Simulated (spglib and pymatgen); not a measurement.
```
CELL_PARAMETERS angstrom
      7.33164     0.00000     0.00000
      2.82417    10.49560     0.00000
      0.20124     1.81507    10.86811
ATOMIC_POSITIONS crystal
  Ta 0.11320 0.90870 0.83670
  Ta 0.88680 0.09130 0.16330
  Ta 0.18630 0.67240 0.72290
  Ta 0.81370 0.32760 0.27710
  I  0.23560 0.94600 0.07340
  I  0.76440 0.05400 0.92660
  I  0.47600 0.75900 0.83070
  I  0.52400 0.24100 0.16930
  I  0.88370 0.90100 0.64580
  I  0.11630 0.09900 0.35420
  I  0.20340 0.11980 0.71950
  I  0.79660 0.88020 0.28050
  I  0.07170 0.45280 0.33320
  I  0.92830 0.54720 0.66680
  I  0.41720 0.43270 0.80820
  I  0.58280 0.56730 0.19180
  I  0.02630 0.68370 0.96590
  I  0.97370 0.31630 0.03410
  I  0.65970 0.29110 0.49640
  I  0.34030 0.70890 0.50360
```

**Question.** Compute the reciprocal basis b1, b2, b3 (a_i·b_j = 2π δ_ij).

**Answer.** rows in 1/Å:
```
 0.8570  -0.2306   0.0226
 0.0000   0.5986  -0.1000
 0.0000   0.0000   0.5781
```

Zone volume 0.2966 Å⁻³.

**Question.** How many irreducible k-points remain of a Γ-centred 5×4×3 mesh, with time reversal?

**Answer.** 31 of 60.

Coordinates from mp-567537 of the Materials Project (computed, not measured). Analysis: spglib and pymatgen, 0.01 Å.
